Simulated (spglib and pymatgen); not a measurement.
**LaIn₃ in Pm-3m**

Space group Pm-3m (No. 221); a = b = c = 4.774 Å, α = β = γ = 90.00°

```tsv
atom	site	symmetry	x	y	z
La	1a	m-3m	0.0000	0.0000	0.0000
In	3c	4/mm.m	0.0000	0.5000	0.5000
```

The cell is strained by +2 % along [110]; perpendicular directions and fractional coordinates are kept.

Q: Give the symmetry of the changed crystal and its independent sites.

A: Orthorhombic, point group mmm (order 8, from 48), Pearson symbol oS8. Geometry alone; nothing is said of energy. Sites in one of the equivalent settings:

Space group Cmmm (No. 65); a = 6.7515 Å, b = 6.8866 Å, c = 4.7740 Å, α = β = γ = 90.00°

```
atom  site  symmetry       x       y       z
----  ----  --------  ------  ------  ------
La      2a       mmm  0.0000  0.0000  0.0000
In      4f     ..2/m  0.2500  0.2500  0.5000
In      2b       mmm  0.0000  0.5000  0.0000
```

The structure is the DFT-relaxed one (GGA, GGA+U or r2SCAN) of Materials Project entry mp-20729. Worked out with spglib and pymatgen to 0.01 Å.
